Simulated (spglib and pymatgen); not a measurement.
Simulated powder pattern, Fe Kα, λ = 1.93735 Å (kinematic, ideal powder, no thermal factors, no anomalous dispersion; the 14 strongest lines at most, above 1 %, up to 2θ = 90°):

```
2θ (°)  I/Imax (%)
------  ----------
10.41           12
32.15           13
42.52           23
42.57           16
42.94          100
47.01          9.5
48.23           24
55.44           13
56.62           17
57.22           22
57.66           22
74.21          9.5
84.75           12
85.62           15
```

To which candidate does the pattern belong?
A) ErCoNi, Imma (No. 74), a = 4.9791 Å, b = 4.9934 Å, c = 7.1345 Å, α = β = γ = 90.00°
B) Nd2NiGe6, Amm2 (No. 38), a = 4.1259 Å, b = 4.0752 Å, c = 21.8921 Å, α = β = γ = 90.00°
C) Er2NiGe6, Amm2 (No. 38), a = 4.0458 Å, b = 4.0178 Å, c = 21.3459 Å, α = β = γ = 90.00°
D) Tm2NiGe6, Amm2 (No. 38), a = 4.0208 Å, b = 3.9967 Å, c = 21.2150 Å, α = β = γ = 90.00°

C, Er2NiGe6, Amm2 (No. 38), a = 4.0458 Å, b = 4.0178 Å, c = 21.3459 Å, α = β = γ = 90.00°

Other candidates: ErCoNi, DFT-relaxed, Materials Project mp-1225599; Tm2NiGe6, DFT-relaxed, Materials Project mp-1205942; Nd2NiGe6, DFT-relaxed, Materials Project mp-1205918.

Structure: Materials Project mp-1206391, relaxed with DFT. By spglib and pymatgen, symprec 0.01 Å.
